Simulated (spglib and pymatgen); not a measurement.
## ErPt$_{3}$ in Pm-3m

Space group Pm-3m (No. 221); a = 4.0734 Å, b = 4.0734 Å, c = 4.0734 Å, α = 90.00°, β = 90.00°, γ = 90.00°

```csv
atom,site,symmetry,x,y,z
Er,1a,m-3m,0.0000,0.0000,0.0000
Pt,3c,4/mm.m,0.0000,0.5000,0.5000
```

What layers does a cut along (111) meet, and what is the surface unit cell?

Surface mesh 5.761 Å × 5.761 Å, angle 120.0°, area 28.74 Å². The stacking repeats (up to a lateral shift) every 2.352 Å. Layers (atoms within 0.1 Å grouped), per mesh:

| layer | height (Å) | atoms | gap to next (Å) |
|---|---|---|---|
| 1 | 0.00 | Er Pt3 | 2.35 |

The structure is the DFT-relaxed one (GGA, GGA+U or r2SCAN) of Materials Project entry mp-1913. (spglib and pymatgen; tolerance 0.01 Å.)
